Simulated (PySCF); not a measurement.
Gas-phase reaction: Si2H5 + C2H5 = 2 CH3SiH2

Method: PySCF energies plus ideal-gas RRHO corrections (1 bar). S°(298 K) at PBE0/def2-TZVP differs from the NASA 1993 table for C2H5 (+9 J/mol/K); whether the harmonic model or the table's entry is off was not settled. † marks an energy on the PBE0/def2-TZVP geometry and frequencies; other levels use their own. CCSD(T) freezes the core. 6-31G* has spherical d functions here. Open shells (unrestricted): Si2H5 (multiplicity 2), C2H5 (multiplicity 2), CH3SiH2 (multiplicity 2). B3LYP is the form with VWN-RPA correlation. Si2H5, CH3SiH2: computed as isolated molecules; such fragments, hydroxides, amides, oligomers or adducts are transient or little studied in the gas. CCSD(T) isn't extrapolated to the basis-set limit; its ΔH°(298 K) is -55.2 kJ in def2-SVP and -62.6 kJ in def2-TZVPP. The harmonic model lacks anharmonicity and excited electronic states, which grow with temperature; levels with a mode under 35 cm⁻¹ are left out. Internal rotation in Si2H5, C2H5, CH3SiH2 is treated as a harmonic vibration of one conformer, which makes the entropy rough.

| level | ΔE electronic, kJ | ΔH°(298 K), kJ | ΔS°(298 K), J/K | ΔG°(800 K), kJ |
|---|---|---|---|---|
| B3LYP/6-31G* | -61 | -53 | -11 | -42 |
| B3LYP/def2-TZVP† | -65 | -57 | -12 | -46 |
| CCSD(T)/def2-SVP† | -63 | -55 | -12 | -44 |
| CCSD(T)/def2-TZVPP† | -71 | -63 | -12 | -51 |
| HF/6-31G* | -42 | -33 | -9 | -24 |
| HF/def2-TZVP† | -49 | -41 | -12 | -30 |
| PBE/def2-TZVP† | -69 | -61 | -12 | -50 |
| PBE0/def2-SVP† | -64 | -56 | -12 | -44 |
| r2SCAN/def2-TZVP† | -65 | -57 | -12 | -46 |
ΔH° is lowest at CCSD(T)/def2-TZVPP† and highest at HF/6-31G*. No reference value is set beside these.
